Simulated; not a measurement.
# Variants of one calculation on InSe (P1, 4 atoms in the cell)

```
InSe
1.0
    5.82639    -2.05465     0.00000
    5.82639     2.05465     0.00000
   -1.72323     0.00000     4.77135
In Se
2 2
Direct
  0.10432   0.12950   0.95217
  0.87909   0.90106   0.05308
  0.37440   0.30273   0.32532
  0.64220   0.66671   0.66943
```

Base run A: the program with HSE06, default PAW files made with PBE, self-consistent single point.

Its settings: basis.ecutwfc = 420 eV; kpoints.mp_grid.grid = 3 3 3; kpoints.mp_grid.shift = 0.5 0.5 0.5; hamiltonian.xc = hse06; hamiltonian.pseudopotentials = {kind: paw} (the program's default PAW files); scf.occupations.method = fixed.

The starting cell comes from a database of computed structures (which also holds hypothetical and non-ambient phases and stackings), without a prior relaxation at this level. Its atoms were displaced at random from the sites of space group no. 12. In the base run, forces exceed 1 eV/Å. The program's pressure includes its estimate of the finite-basis (Pulay) stress. The shifted mesh does not hold Γ, so a gap read on it misses any band edge there.

ΔF is the free energy per atom less that of run A. A dash stands where there is no value to compare (another energy zero or no entropy term, no result, no spin, no clean gap, or a mesh too coarse for one). Absolute energies have different zeros for different potentials, functionals, Hubbard and dispersion terms and are not compared across them.

```json
[
 {"run": "A", "change": "base", "ΔF (meV/atom)": "0.00", "pressure (GPa)": "1.25", "largest force (eV/Å)": "1.346", "gap on the mesh (eV)": "2.137", "k-points": "14", "rough core time (s)": "200"},
 {"run": "B", "change": "hamiltonian.xc: hse06 → pbesol [PBEsol]", "ΔF (meV/atom)": "–", "pressure (GPa)": "0.38", "largest force (eV/Å)": "1.347", "gap on the mesh (eV)": "1.403", "k-points": "14", "rough core time (s)": "5"},
 {"run": "C", "change": "hamiltonian.xc: hse06 → pbe0 [PBE0]", "ΔF (meV/atom)": "–", "pressure (GPa)": "1.08", "largest force (eV/Å)": "1.344", "gap on the mesh (eV)": "2.786", "k-points": "14", "rough core time (s)": "200"},
 {"run": "D", "change": "kpoints.mp_grid.grid: 3 3 3 → 2 2 2", "ΔF (meV/atom)": "38.8", "pressure (GPa)": "1.43", "largest force (eV/Å)": "1.300", "gap on the mesh (eV)": "2.434", "k-points": "4", "rough core time (s)": "40"},
 {"run": "E", "change": "kpoints.mp_grid.grid: 3 3 3 → 3 3 2", "ΔF (meV/atom)": "2.5", "pressure (GPa)": "1.32", "largest force (eV/Å)": "1.354", "gap on the mesh (eV)": "2.441", "k-points": "9", "rough core time (s)": "100"},
 {"run": "F", "change": "scf.convergence.dr2_threshold: default (1e-07 eV) → 1e-05 eV", "ΔF (meV/atom)": "0.00", "pressure (GPa)": "1.25", "largest force (eV/Å)": "1.346", "gap on the mesh (eV)": "2.137", "k-points": "14", "rough core time (s)": "100"},
 {"run": "G", "change": "scf.mixing.algorithm: default (the program chose MSR1) → broyden", "ΔF (meV/atom)": "0.00", "pressure (GPa)": "1.25", "largest force (eV/Å)": "1.346", "gap on the mesh (eV)": "2.137", "k-points": "14", "rough core time (s)": "100"},
 {"run": "H", "change": "scf.mixing.preconditioner: default (the program chose none) → kerker; scf.mixing.q_tf: default → 1.5", "ΔF (meV/atom)": "0.00", "pressure (GPa)": "1.25", "largest force (eV/Å)": "1.346", "gap on the mesh (eV)": "2.136", "k-points": "14", "rough core time (s)": "200"},
 {"run": "I", "change": "scf.mixing.algorithm: default (the program chose MSR1) → anderson; scf.mixing.beta: default → 0.05", "ΔF (meV/atom)": "0.00", "pressure (GPa)": "1.25", "largest force (eV/Å)": "1.346", "gap on the mesh (eV)": "2.137", "k-points": "14", "rough core time (s)": "100"}
]
```

Run E against A: The free energy goes up by 2.5 meV/atom, the pressure hardly changes (1.25 to 1.32 GPa), the largest force hardly changes (1.346 to 1.354 eV/Å) and the gap on the mesh goes from 2.137 to 2.441 eV.

Run B against A: The pressure goes from 1.25 to 0.38 GPa, the largest force moves little (1.346 to 1.347 eV/Å) and the gap on the mesh goes from 2.137 to 1.403 eV.

Keys are those of the program.
